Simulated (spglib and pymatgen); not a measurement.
```cif
data_H16N8Sr4
_chemical_formula_sum 'Sr4 H16 N8'
_space_group_name_H-M_alt 'I41/amd :1'
_space_group_IT_number 141
_space_group_name_Hall 'I 4bw 2bw -1bw'
_cell_length_a 5.46748
_cell_length_b 5.46748
_cell_length_c 10.99564
_cell_angle_alpha 90.000
_cell_angle_beta 90.000
_cell_angle_gamma 90.000
loop_
_atom_site_label
_atom_site_type_symbol
_atom_site_symmetry_multiplicity
_atom_site_Wyckoff_symbol
_atom_site_fract_x
_atom_site_fract_y
_atom_site_fract_z
_atom_site_occupancy
Sr1 Sr 4 a 0.00000 0.00000 0.00000 1
H1 H 16 h 0.14710 0.00000 0.29589 1
N1 N 8 e 0.00000 0.00000 0.23815 1
```

Task: How many optical modes are there at Γ, of which symmetry, and which show in IR and Raman spectra?

Result: Point group 4/mmm, 14 atoms in the primitive cell, 42 modes. Γ = 3A1g + A2g + 4B1g + B2g + 6Eg + A1u + 4A2u + B1u + 3B2u + 6Eu. Acoustic: A2u + Eu. IR active: 3A2u + 5Eu. Raman active: 3A1g + 4B1g + B2g + 6Eg. Silent: A2g + A1u + B1u + 3B2u. (Labels as in phonopy's character tables, standard setting.)

Structure: Materials Project mp-696969, relaxed with DFT. Analysis: spglib and pymatgen, 0.01 Å.
